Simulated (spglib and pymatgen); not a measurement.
# Be2TlF5 structure problem

Be₂TlF₅: monoclinic, a = 8.0480 Å, b = 4.6247 Å, c = 12.2058 Å, α = 90.00°, β = 91.48°, γ = 90.00°.

Give the spacings of the planes (-2 1 1) and (3 1 -1) and the angle between them.

d(-2 1 1) = 2.959 Å, d(3 1 -1) = 2.289 Å, angle between normals 110.3°; both lie in the zone [-2 1 -5].

Give the spacings of the planes (2 -1 0) and (-2 3 2) and the angle between them.

d(2 -1 0) = 3.035 Å, d(-2 3 2) = 1.404 Å, angle between normals 148.9°; both lie in the zone [-1 -2 2].

Give the spacings of the planes (-1 -1 3) and (301) and the angle between them.

d(-1 -1 3) = 2.874 Å, d(301) = 2.605 Å, angle between normals 100.4°; both lie in the zone [-1 10 3].

Coordinates from mp-27187 of the Materials Project (computed, not measured). By spglib and pymatgen, symprec 0.01 Å.
